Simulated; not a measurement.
# Er2Si2O7: anisotropy, cost against accuracy, part 2 of 2

Aim: the energy of Er2Si2O7 against the direction of its moments, and how it hangs on mesh and method.

PBE with U = 6 eV on Er f, PAW set soft_2.

So far. Step 2 (Collinear start 1: ferro ++): It ends ferromagnetic, with 2.95 μB on the largest site. Step 3 (Collinear start 2: antiferro +-): It ends antiferromagnetic, with 2.95 μB on the largest site.

In doubt: a part-filled 4f shell, where there is one, can sit in one of many states, so energies may not be the lowest and differences between runs may mislead.

### Step 5. Moments along [001], mesh 3×3×3

Level of this step: DFT on spinors with self-consistent spin-orbit coupling, moments typed along an axis; PBE+U, PAW default.

Spin–orbit coupling ties the moments to the lattice. One self-consistent run is made for each direction, alike in all else.

Contents of input.yaml:

```yaml
crystal:
  lattice:
    - [3.4016119725, -4.44421634, 0.0]
    - [3.4016119725, 4.44421634, 0.0]
    - [-0.9796189374, 0.0, 4.6207584205]
  atoms:
    - { symbol: Er, position: [0.69293401, 0.30706599, 0.0], spin: 2.95, spin_axis: [-0.207394, 0.0, 0.978257] }
    - { symbol: Er, position: [0.30706599, 0.69293401, 0.0], spin: 2.95, spin_axis: [0.207394, 0.0, -0.978257] }
    - { symbol: Si, position: [0.21943451, 0.21943451, 0.41192024] }
    - { symbol: Si, position: [0.78056549, 0.78056549, 0.58807976] }
    - { symbol: O, position: [0.61307378, 0.91438721, 0.77955481] }
    - { symbol: O, position: [0.08561279, 0.38692622, 0.22044519] }
    - { symbol: O, position: [0.38692622, 0.08561279, 0.22044519] }
    - { symbol: O, position: [0.91438721, 0.61307378, 0.77955481] }
    - { symbol: O, position: [0.0, 0.0, 0.5] }
    - { symbol: O, position: [0.61688257, 0.61688257, 0.2846096] }
    - { symbol: O, position: [0.38311743, 0.38311743, 0.7153904] }
kpoints:
  mp_grid: { grid: [3, 3, 3] }
hamiltonian:
  xc: pbe
  hubbard: { sites: [{ species: Er, l: f, u_eff: 6.0 }] }
scf:
  occupations: { method: fermi_dirac, width: 0.05 }
  max_iter: 120
  convergence: { dr2_threshold: 1.0e-08 }
basis:
  ecutwfc: 420.0
magnetization:
  noncollinear: true
  spin_orbit: true
output:
  hubbard: { sites: [{ species: Er, l: f }] }
checkpoint:
  read: start
  write: ck
  compress: false
  write_wavefunctions: false
  write_every: 100000
```

Started as:

```
dft run input.yaml --threads 1 --pin off --max-ram 2560MiB --backend cpu --events-out ev --progress --plain --runs-dir out
```

Numbers of over 12 decimals in the logs are rounded to 6 here.

What it wrote:

```text
Warning: checkpoint.read: spin treatment differs: saved collinear, current noncollinear; the saved charge density seeds this run and the saved magnetisation is carried along the axis that this deck's starting moments share; the saved density holds an absolute magnetisation of 6.0e0 μB; saved orbitals and DFT+U occupations are not carried; the saved PAW projector densities are carried along that axis
Er: projections on atomic orbitals take those of the free atom [Kr 4d10] 4f12 5s2 5p6 5d0 6s2, of charge +0.00 (hamiltonian.pseudopotentials.projection_atoms); the dataset's partial waves leave at most 2.3e-4 of an orbital's norm unspanned inside its sphere
Si: projections on atomic orbitals take those of the free atom [Ne] 3s2 3p2, of charge +0.00 (hamiltonian.pseudopotentials.projection_atoms); the dataset's partial waves leave at most 5.1e-12 of an orbital's norm unspanned inside its sphere
O: projections on atomic orbitals take those of the free atom [He] 2s2 2p4, of charge +0.00 (hamiltonian.pseudopotentials.projection_atoms); the dataset's partial waves leave at most 1.5e-11 of an orbital's norm unspanned inside its sphere
Engine: dft, aarch64-unknown-linux-gnu
Pseudopotentials: kind: paw_fr
Pseudopotential: Er, paw_fr, valence charge 22, recommended cutoff 420 eV (normal), Er.paw#standard-fr
Pseudopotential: Si, paw_fr, valence charge 4, recommended cutoff 420 eV (normal), Si.paw#standard-fr
Pseudopotential: O, paw_fr, valence charge 6, recommended cutoff 420 eV (normal), O.paw#standard-fr
Functional definition: PBE
  parameter kappa = 0.804
  parameter beta = 0.066725
  exchange = pbe_x(kappa = kappa, mu = beta*pi^2/3)
  correlation = pbe_c(beta = beta)
Crystal: 11 atoms, lattice volume = 139.709 Å³
Basis set: ecut = 420 eV, 2731 PW (Γ)
Bands: 116, of which v1, the nominal top of the filled ones, is band 94 counted from 1 (93 counted from 0)
Symmetry: 2 space group operations + 2 with time reversal
Magnetic group: BNS 12.60 (UNI 67), of the structure as read, at distance tolerance 5.2e-5 Å
k-points: 18 of 27
Projection manifold: j_resolved (fully-relativistic pseudo-atomic orbitals)
Non-local potential: Er, projectors of the file, l = 0: 3, l = 1: 4, l = 2: 4, l = 3: 6
Non-local potential: Si, projectors of the file, l = 0: 2, l = 1: 4, l = 2: 4
Non-local potential: O, projectors of the file, l = 0: 2, l = 1: 4, l = 2: 2
PAW form: soft (Blöchl's): semilocal exchange-correlation on the pseudo side does not see the compensation charge
PAW one-centre angular grid: Er, 590 points (default); XC on 64 Gauss nodes
PAW one-centre angular grid: Si, 110 points (default); XC on 64 Gauss nodes
PAW one-centre angular grid: O, 110 points (default); XC on 64 Gauss nodes
Initial density: read from a saved state, or passed on in memory by an earlier SCF of this step, an earlier step, the calling program or the single point that the run made first
[...]
SCF iter   6: F=—  HF=-29462.520692 eV  |F-HF|=—  |Δ(HF+E_count)|=   5.53e-2  Δρ=3.70e-3  dr2=1.07e-2  dr2_m=4.63e-3  ethr=4.04e-6  |M|=1.74e-15 ∫|m|=5.71e0 μB  |m|>n=0.0e0 m-floor=0.0e0 τ_xc=5.2e-3 mc-row=0.0e0  β_m=0.86  ⟨swp⟩=3.0  Hψ=4812  notcnv=0  defer=222
SCF iter   7: F=—  HF=-29462.556784 eV  |F-HF|=—  |Δ(HF+E_count)|=   3.61e-2  Δρ=2.76e-3  dr2=5.64e-4  dr2_m=2.57e-3  ethr=4.04e-6  |M|=7.57e-16 ∫|m|=5.52e0 μB  |m|>n=0.0e0 m-floor=0.0e0 τ_xc=6.7e-3 mc-row=0.0e0  β_m=0.93  ⟨swp⟩=3.1  Hψ=3856  notcnv=0  defer=222
SCF iter   8: F=—  HF=-29462.559362 eV  |F-HF|=—  |Δ(HF+E_count)|=   2.58e-3  Δρ=1.26e-3  dr2=2.99e-4  dr2_m=5.78e-4  ethr=6.00e-7  |M|=3.82e-16 ∫|m|=5.41e0 μB  |m|>n=0.0e0 m-floor=0.0e0 τ_xc=7.2e-3 mc-row=0.0e0  β_m=0.96  ⟨swp⟩=2.7  Hψ=4236  notcnv=0  defer=282
SCF iter   9: F=—  HF=-29462.561409 eV  |F-HF|=—  |Δ(HF+E_count)|=   2.05e-3  Δρ=1.18e-3  dr2=1.34e-3  dr2_m=3.20e-4  ethr=3.18e-7  |M|=5.77e-16 ∫|m|=5.43e0 μB  |m|>n=0.0e0 m-floor=0.0e0 τ_xc=7.0e-3 mc-row=0.0e0  β_m=0.80  ⟨swp⟩=3.6  Hψ=5050  notcnv=0  defer=282
[...]
SCF iter  51: F=—  HF=-29462.562451 eV  |F-HF|=—  |Δ(HF+E_count)|=         —  Δρ=1.03e-5  dr2=4.55e-10  dr2_m=3.73e-8  ethr=1.00e-12  |M|=4.43e-16 ∫|m|=5.43e0 μB  |m|>n=0.0e0 m-floor=0.0e0 τ_xc=7.0e-3 mc-row=0.0e0  β_m=1.00  ⟨swp⟩=6.0  Hψ=7492  notcnv=0
SCF iter  52: F=—  HF=-29462.562451 eV  |F-HF|=—  |Δ(HF+E_count)|=   3.25e-7  Δρ=1.20e-5  dr2=1.70e-10  dr2_m=4.95e-8  ethr=1.00e-12  |M|=7.23e-16 ∫|m|=5.43e0 μB  |m|>n=0.0e0 m-floor=0.0e0 τ_xc=7.0e-3 mc-row=0.0e0  β_m=1.00  ⟨swp⟩=6.3  Hψ=8465  notcnv=0
SCF iter  53: F=—  HF=-29462.562451 eV  |F-HF|=—  |Δ(HF+E_count)|=   1.81e-7  Δρ=1.28e-5  dr2=9.95e-11  dr2_m=5.64e-8  ethr=1.00e-12  |M|=4.71e-16 ∫|m|=5.43e0 μB  |m|>n=0.0e0 m-floor=0.0e0 τ_xc=7.0e-3 mc-row=0.0e0  β_m=1.00  ⟨swp⟩=4.1  Hψ=6242  notcnv=0
SCF iter  54: F=—  HF=-29462.562452 eV  |F-HF|=—  |Δ(HF+E_count)|=   7.38e-7  Δρ=1.68e-5  dr2=1.71e-8  dr2_m=9.57e-8  ethr=1.00e-12  |M|=3.39e-16 ∫|m|=5.43e0 μB  |m|>n=0.0e0 m-floor=0.0e0 τ_xc=7.0e-3 mc-row=0.0e0  β_m=1.00  ⟨swp⟩=7.0  Hψ=10048  notcnv=0
SCF iter  55: F=—  HF=-29462.562452 eV  |F-HF|=—  |Δ(HF+E_count)|=   2.64e-7  Δρ=1.78e-5  dr2=9.58e-9  dr2_m=1.07e-7  ethr=1.00e-12  |M|=8.71e-16 ∫|m|=5.43e0 μB  |m|>n=0.0e0 m-floor=0.0e0 τ_xc=7.0e-3 mc-row=0.0e0  β_m=0.44  ⟨swp⟩=2.0  Hψ=10172  notcnv=0
Mixer restart at iter 55: flushing history
SCF iter  56: F=—  HF=-29462.562452 eV  |F-HF|=—  |Δ(HF+E_count)|=         —  Δρ=5.53e-6  dr2=2.43e-9  dr2_m=2.03e-8  ethr=1.00e-12  |M|=1.53e-15 ∫|m|=5.43e0 μB  |m|>n=0.0e0 m-floor=0.0e0 τ_xc=7.0e-3 mc-row=0.0e0  β_m=1.00  ⟨swp⟩=7.3  Hψ=8892  notcnv=0
SCF iter  57: F=—  HF=-29462.562454 eV  |F-HF|=—  |Δ(HF+E_count)|=   1.54e-6  Δρ=4.05e-6  dr2=3.54e-9  dr2_m=9.90e-9  ethr=1.00e-12  |M|=3.25e-16 ∫|m|=5.43e0 μB  |m|>n=0.0e0 m-floor=0.0e0 τ_xc=7.0e-3 mc-row=0.0e0  β_m=1.00  ⟨swp⟩=8.3  Hψ=10606  notcnv=0
SCF iter  58: F=—  HF=-29462.562455 eV  |F-HF|=—  |Δ(HF+E_count)|=   1.59e-6  Δρ=7.37e-6  dr2=3.99e-8  dr2_m=2.01e-8  ethr=1.00e-12  |M|=1.82e-15 ∫|m|=5.43e0 μB  |m|>n=0.0e0 m-floor=0.0e0 τ_xc=7.0e-3 mc-row=0.0e0  β_m=1.00  ⟨swp⟩=8.8  Hψ=10916  notcnv=0
SCF iter  59: F=—  HF=-29462.562456 eV  |F-HF|=—  |Δ(HF+E_count)|=   6.87e-7  Δρ=1.07e-5  dr2=4.91e-8  dr2_m=3.98e-8  ethr=1.00e-12  |M|=1.60e-15 ∫|m|=5.43e0 μB  |m|>n=0.0e0 m-floor=0.0e0 τ_xc=7.0e-3 mc-row=0.0e0  β_m=1.00  ⟨swp⟩=5.7  Hψ=7920  notcnv=0
```

It took 34 min on 1 thread of Arm Neoverse N1, shared host; peak memory 1.4 GiB.

The run was cut off at the time left to it in the session, and no result is taken from it.

### Step 6. Moments along [100], mesh 3×3×3

input.yaml, as its differences from that of step 5:

```diff
@@ -6,4 +6,4 @@
   atoms:
-    - { symbol: Er, position: [0.69293401, 0.30706599, 0.0], spin: 2.95, spin_axis: [-0.207394, 0.0, 0.978257] }
-    - { symbol: Er, position: [0.30706599, 0.69293401, 0.0], spin: 2.95, spin_axis: [0.207394, 0.0, -0.978257] }
+    - { symbol: Er, position: [0.69293401, 0.30706599, 0.0], spin: 2.95, spin_axis: [1.0, 0.0, 0.0] }
+    - { symbol: Er, position: [0.30706599, 0.69293401, 0.0], spin: 2.95, spin_axis: [-1.0, 0.0, 0.0] }
     - { symbol: Si, position: [0.21943451, 0.21943451, 0.41192024] }
```

What it wrote:

```text
Warning: checkpoint.read: spin treatment differs: saved collinear, current noncollinear; the saved charge density seeds this run and the saved magnetisation is carried along the axis that this deck's starting moments share; the saved density holds an absolute magnetisation of 6.0e0 μB; saved orbitals and DFT+U occupations are not carried; the saved PAW projector densities are carried along that axis
[...]
SCF iter  59: F=—  HF=-29462.561228 eV  |F-HF|=—  |Δ(HF+E_count)|=   8.51e-5  Δρ=2.96e-5  dr2=8.88e-7  dr2_m=1.82e-7  ethr=1.00e-12  |M|=2.27e-16 ∫|m|=5.43e0 μB  |m|>n=0.0e0 m-floor=0.0e0 τ_xc=7.0e-3 mc-row=0.0e0  β_m=0.67  ⟨swp⟩=7.0  Hψ=9588  notcnv=0
SCF iter  60: F=—  HF=-29462.561236 eV  |F-HF|=—  |Δ(HF+E_count)|=   7.39e-6  Δρ=1.51e-5  dr2=1.59e-8  dr2_m=8.02e-8  ethr=1.00e-12  |M|=1.36e-15 ∫|m|=5.43e0 μB  |m|>n=0.0e0 m-floor=0.0e0 τ_xc=7.0e-3 mc-row=0.0e0  β_m=0.83  ⟨swp⟩=6.3  Hψ=8870  notcnv=0
```

Wall time 34 min (1 thread); peak memory 1.4 GiB.

The run was cut off at the time left to it in the session, and no result is taken from it.

### Step 7. Moments along [010], mesh 3×3×3

input.yaml, as its differences from that of step 6:

```diff
@@ -6,4 +6,4 @@
   atoms:
-    - { symbol: Er, position: [0.69293401, 0.30706599, 0.0], spin: 2.95, spin_axis: [1.0, 0.0, 0.0] }
-    - { symbol: Er, position: [0.30706599, 0.69293401, 0.0], spin: 2.95, spin_axis: [-1.0, 0.0, 0.0] }
+    - { symbol: Er, position: [0.69293401, 0.30706599, 0.0], spin: 2.95, spin_axis: [0.0, 1.0, 0.0] }
+    - { symbol: Er, position: [0.30706599, 0.69293401, 0.0], spin: 2.95, spin_axis: [0.0, -1.0, 0.0] }
     - { symbol: Si, position: [0.21943451, 0.21943451, 0.41192024] }
```

What it wrote:

```text
[...]
Crystal: 11 atoms, lattice volume = 139.709 Å³
Basis set: ecut = 420 eV, 2731 PW (Γ)
Bands: 116, of which v1, the nominal top of the filled ones, is band 94 counted from 1 (93 counted from 0)
Symmetry: 2 space group operations + 2 with time reversal
[...]
k-points: 15 of 27
[...]
Er0 f_4F: site group C2 (2)
  Er0 f_4F spinor Tr n = 11.0064  λ = 0.005 0.014 0.016 0.996 0.996 0.997 0.997 0.997 0.997 0.998 0.998 0.998 0.998 0.998  [3× z3 0.29 E1/2(1.00) | 11× yz2 0.18 E1/2(1.00)]
  Er1 f_4F: site group C2 (2)
[...]
Tr n, λ and their labels are of the run-group-symmetrised matrices; stabiliser: 4 of 8 elements of G0×{1,Θ} (closed), max defect 5.6e-15 at τ = 6.0e-3
[key lines of the parts left out:]
SCF converged after 35 iterations
Magnetization: |M| = 0.0000 μB,  M = (+0.0000, +0.0000, -0.0000) μB
Free energy (F): -29462.560422 eV
Fermi energy:    9.599761 eV
```

It took 13 min on 1 thread; peak memory 1.3 GiB.

It ends antiferromagnetic, with 2.63 μB on the largest site. The orbital moment of Er no. 1 has a size of 2.3 μB.

### Step 8. Side runs that gave no result

| changed | outcome |
| --- | --- |
| crystal | cut off at the time limit |
| scf.convergence.dr2_threshold; basis.ecutwfc; basis.ecutrho_ratio | cut off at the time limit |
| basis.ecutrho_ratio | cut off at the time limit |

[Logs and program files are shortened in this print: banners, set-up blocks, solver, clock and traceback lines can be left out without a mark of their own.]

[Logs are printed without paths, hosts, clocks, repeated set-up lines and the standing remarks that a program may print on its own settings, such as how far it seeks lower states.]

[Hosts, paths, dates, database ids (printed as entryN), source tags and the programs' standing remarks are cut or masked in the printed files.]
